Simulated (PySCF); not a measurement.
Gas-phase reaction: B2H6 + 2 C3H6 (propylene) ⇌ 2 B(CH3)3

Computed with PySCF and rigid-rotor harmonic-oscillator thermochemistry at 1 bar. † marks an energy on the PBE0/def2-TZVP geometry and frequencies; other levels use their own. 6-31G* has spherical d functions here. All species are closed-shell singlets. B3LYP is the form with VWN-RPA correlation. Methyl groups turn as free rotors in B(CH3)3. The harmonic model lacks anharmonicity and excited electronic states, which grow with temperature; levels with a mode under 35 cm⁻¹ are left out. Internal rotation in C3H6 (propylene) is treated as a harmonic vibration of one conformer, which makes the entropy rough.

ΔH° and ΔS° at 298 K: B3LYP/6-31G* -299 kJ, -127 J/K; BLYP/def2-TZVP† -273 kJ, -126 J/K; HF/def2-TZVP† -319 kJ, -126 J/K.

Question: With the heat capacities included, give log10 K (1 bar) at 500, 600, 1000, 1200, 1600 K from B3LYP/6-31G*, BLYP/def2-TZVP†, HF/def2-TZVP†.

Answer: 
| T (K) | B3LYP/6-31G* | BLYP/def2-TZVP† | HF/def2-TZVP† |
|---|---|---|---|
| 500 | 24.6 | 21.9 | 26.7 |
| 600 | 19.4 | 17.2 | 21.2 |
| 1000 | 8.9 | 7.6 | 10.0 |
| 1200 | 6.3 | 5.2 | 7.2 |
| 1600 | 2.9 | 2.2 | 3.7 |
